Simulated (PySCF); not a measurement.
Gas-phase reaction: AlCl + 2 F + AlCl3 = 2 AlCl2F

Method: PySCF energies (xtb for GFN2) plus ideal-gas RRHO corrections (1 bar). The comparison is the NASA 1993 polynomial table, which mixes measured and estimated data. After a fit of one offset per element over all species, the range-separated, M06-2X, PBE0/def2-QZVP and CCSD(T)/def2-TZVPP enthalpies, where run, lie to one side of the table for AlCl (-22 kJ/mol): a fault of the table's entry, another state or a shared error of the levels is possible; this was not checked at source. † marks an energy on the PBE0/def2-TZVP geometry and frequencies; other levels use their own. MP2 freezes the core. Open shells (unrestricted): F (multiplicity 2, electronic degeneracy 6); the rest are closed-shell singlets. GFN2 has no spin-polarisation term. Spin-orbit splitting is ignored; it lowers the true energy and changes the entropy of F. MP2 isn't extrapolated to the basis-set limit; its ΔH°(298 K) is -1100.2 kJ in def2-SVP and -1151.4 kJ in def2-TZVPP. The harmonic model lacks anharmonicity and excited electronic states, which grow with temperature; levels with a mode under 35 cm⁻¹ are left out. The table's entry may be an old estimate for AlCl, AlCl3, AlCl2F (not checked at source).

log10 K (1 bar standard state):

| T (K) | table | GFN2-xTB | M06-2X/def2-TZVP† | MP2/def2-TZVPP† |
|---|---|---|---|---|
| 500 | 102.9 | 109.8 | 101.3 | 107.7 |
| 800 | 59.6 | 63.9 | 58.5 | 62.5 |
| 1200 | 35.5 | 38.5 | 34.7 | 37.4 |
| 1800 | 19.4 | 21.6 | 18.9 | 20.7 |
| 2500 | 10.4 | 12.1 | 10.1 | 11.3 |
Ten kJ in ΔG° is worth 1.04 decades in K at 500 K and 0.21 at 2500 K.
